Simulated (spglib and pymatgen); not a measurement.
**TiFe₂O₅ in C2/c**

Space group C2/c (No. 15); a = 10.2590 Å, b = 5.0865 Å, c = 7.1692 Å, α = γ = 90.00°, β = 111.46°

```tsv
atom	site	symmetry	x	y	z
Ti	4a	-1	0.0000	0.0000	0.0000
Fe	8f	1	0.3672	0.0038	0.2741
O	4e	2	0.0000	0.1907	0.2500
O	8f	1	0.4195	0.1689	0.0517
O	8f	1	0.1838	0.1483	0.6501
```

Question: How many optical modes are there at Γ, of which symmetry, and which show in IR and Raman spectra?

Answer: Point group 2/m, 16 atoms in the primitive cell, 48 modes. Γ = 10Ag + 11Bg + 13Au + 14Bu. Acoustic: Au + 2Bu. IR active: 12Au + 12Bu. Raman active: 10Ag + 11Bg. Silent: none. (Labels as in phonopy's character tables, standard setting.)

Coordinates from mp-19255 of the Materials Project (computed, not measured). Analysis: spglib and pymatgen, 0.01 Å.
